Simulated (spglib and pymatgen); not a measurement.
SrNb2O6: one structure

Space group P2₁/c (No. 14); a = 7.7378 Å, b = 5.6324 Å, c = 11.1610 Å, α = γ = 90.00°, β = 90.28°

```tsv
atom	site	symmetry	x	y	z
Sr	4e	1	0.2499	0.4646	0.0394
Nb	4e	1	0.0095	0.9745	0.1441
Nb	4e	1	0.4778	0.4681	0.3570
O	4e	1	0.2479	0.3532	0.3720
O	4e	1	0.2517	0.0338	0.1459
O	4e	1	0.5533	0.1407	0.2877
O	4e	1	0.9649	0.2204	0.0261
O	4e	1	0.5347	0.2212	0.0259
O	4e	1	0.0505	0.6356	0.2115
```

**Question.** Which lines does a powder of this crystal give with Cu Kα radiation (λ = 1.54184 Å)?

**Answer.** Simulated powder pattern, Cu Kα, λ = 1.54184 Å (kinematic, ideal powder, no thermal factors, no anomalous dispersion; the 30 strongest lines at most, above 1 %, up to 2θ = 90°):

```
2θ (°)  d (Å)  I/Imax (%)             hkl
------  -----  ----------  --------------
17.64   5.028          17           (011)
22.99   3.869          24           (200)
28.00   3.187         5.3        (-2 0 2)
28.13   3.172          20           (202)
28.76   3.104         100           (013)
29.09   3.070          76        (-2 1 1)
29.15   3.063          40           (211)
31.00   2.885         5.1        (-1 1 3)
31.77   2.816          37           (020)
32.08   2.790         7.6           (004)
35.92   2.500         5.0           (014)
37.21   2.416         5.6           (213)
39.74   2.268         9.8        (-2 0 4)
39.93   2.258         6.2           (204)
42.85   2.110         5.3        (-2 2 2)
42.95   2.106          16           (222)
45.78   1.982          11           (024)
46.97   1.934          23           (400)
50.52   1.807         5.1  (-4 1 1)+(106)
51.75   1.767          18        (-2 2 4)
51.91   1.762          13           (224)
54.77   1.676          15           (033)
54.96   1.671         9.5        (-2 3 1)
55.00   1.670         5.1           (231)
55.90   1.645          11        (-4 1 3)
56.13   1.639          19  (413)+(-1 3 3)
57.83   1.595          13           (420)
60.33   1.534          12           (017)
75.07   1.265         5.5           (433)
76.17   1.250         6.4        (-6 1 1)
```

The structure is the DFT-relaxed one (GGA, GGA+U or r2SCAN) of Materials Project entry mp-4591. Analysis: spglib and pymatgen, 0.01 Å.
